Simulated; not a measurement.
Band structure of HfPd2 (P1, 3 atoms in the cell).

```
CELL_PARAMETERS angstrom
     -1.69963     1.69963     4.35708
      1.69963    -1.69963     4.35708
      1.69963     1.69963    -4.35708
ATOMIC_POSITIONS crystal
  Hf 0.00233 0.01040 0.00589
  Pd 0.34244 0.33072 0.99995
  Pd 0.65523 0.65888 0.99415
```

Computed with PBEsol, PAW files made with PBE (plane waves).

Settings: basis.ecutwfc = 420 eV; kpoints.mp_grid.grid = 6 6 8; hamiltonian.xc = pbesol; hamiltonian.pseudopotentials = {kind: paw} (an earlier, softer set of the program's PAW files); scf.occupations.method = fermi_dirac; scf.occupations.width = 0.1 eV; kpoints.band_path.npoints = 8.

The starting cell comes from a database of computed structures (which also holds hypothetical and non-ambient phases and stackings), without a prior relaxation at this level. Its atoms were displaced at random from the sites of space group no. 139. Spin-orbit coupling is off. Spin polarisation is off.

Levels in eV from the Fermi level, bands 28 to 35:
```
point     28     29     30     31     32    33    34    35
-----  -----  -----  -----  -----  -----  ----  ----  ----
Γ      -2.47  -2.47  -1.54  -0.67   1.50  1.96  1.97  4.52
X      -1.62  -1.53  -1.28  -1.13   0.39  2.60  2.78  5.16
Y      -1.77  -1.61  -1.34  -1.10   0.71  2.67  2.75  4.74
S      -1.66  -1.35  -1.07  -0.87  -0.12  2.03  2.69  2.99
Z      -2.21  -2.08  -2.01  -0.87   1.13  3.63  3.63  3.70
S1     -1.66  -1.35  -1.07  -0.87  -0.12  2.03  2.69  2.99
N      -2.09  -1.32  -1.31  -0.19   1.29  1.55  2.51  3.24
P      -1.63  -1.62  -1.22  -0.61  -0.60  2.71  4.14  4.14
Y1     -1.77  -1.61  -1.34  -1.10   0.71  2.66  2.77  4.75
```

Bands cross the Fermi level along this path, so the cell is metallic at this level.

Keys are those of the program.
